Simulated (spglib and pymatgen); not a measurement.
Simulated powder pattern, Cu Kα, λ = 1.54184 Å (kinematic, ideal powder, no thermal factors, no anomalous dispersion; the 14 strongest lines at most, above 1 %, up to 2θ = 90°):

| 2θ (°) | I/Imax (%) |
|---|---|
| 21.62 | 92 |
| 21.80 | 85 |
| 42.05 | 87 |
| 42.35 | 91 |
| 42.37 | 45 |
| 42.47 | 43 |
| 44.06 | 100 |
| 44.44 | 96 |
| 51.43 | 41 |
| 51.81 | 20 |
| 56.75 | 13 |
| 68.46 | 20 |
| 68.81 | 18 |
| 76.01 | 49 |

### Question
To which candidate does the pattern belong?
(A) NdMgCu4, F-43m (No. 216), a = b = c = 7.2618 Å, α = β = γ = 90.00°
(B) MgZnCu, Imma (No. 74), a = 4.9951 Å, b = 5.0561 Å, c = 7.0589 Å, α = β = γ = 90.00°
(C) MgCu4Sn, F-43m (No. 216), a = b = c = 6.9839 Å, α = β = γ = 90.00°
(D) Mg2ZnP2, P3m1 (No. 156), a = b = 4.0141 Å, c = 6.5439 Å, α = β = 90.00°, γ = 120.00°

### Answer
B, MgZnCu, Imma (No. 74), a = 4.9951 Å, b = 5.0561 Å, c = 7.0589 Å, α = β = γ = 90.00°

Other candidates: Mg2ZnP2, DFT-relaxed, Materials Project mp-1222129; NdMgCu4, DFT-relaxed, Materials Project mp-1071051; MgCu4Sn, DFT-relaxed, Materials Project mp-3676.

The structure is the DFT-relaxed one (GGA, GGA+U or r2SCAN) of Materials Project entry mp-1221951. Analysis: spglib and pymatgen, 0.01 Å.
